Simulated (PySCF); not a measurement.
Gas-phase reaction: 2 B₂O₃ + B₂H₆ = 2 B₃O₃H₃

Method: PySCF energies (xtb for GFN2) plus ideal-gas RRHO corrections (1 bar). † marks an energy on the PBE0/def2-TZVP geometry and frequencies; other levels use their own. All species are closed-shell singlets. Warning, point group unlike the PBE0 one: B₂O₃ (GFN2-xTB, PBE/def2-SVP).

PBE0/def2-SVP† gives ΔH°(298 K) = -725 kJ.

**Question.** What do PBE/def2-SVP, GFN2-xTB, BLYP/def2-TZVP† give?

**Answer.** PBE/def2-SVP: -658 kJ; GFN2-xTB: -483 kJ; BLYP/def2-TZVP†: -582 kJ. For scale, ΔH°(298 K) is -725 kJ at this level, -710 kJ at ωB97M-V/def2-TZVP†, and runs from -822 to -483 kJ over the 20 levels computed.
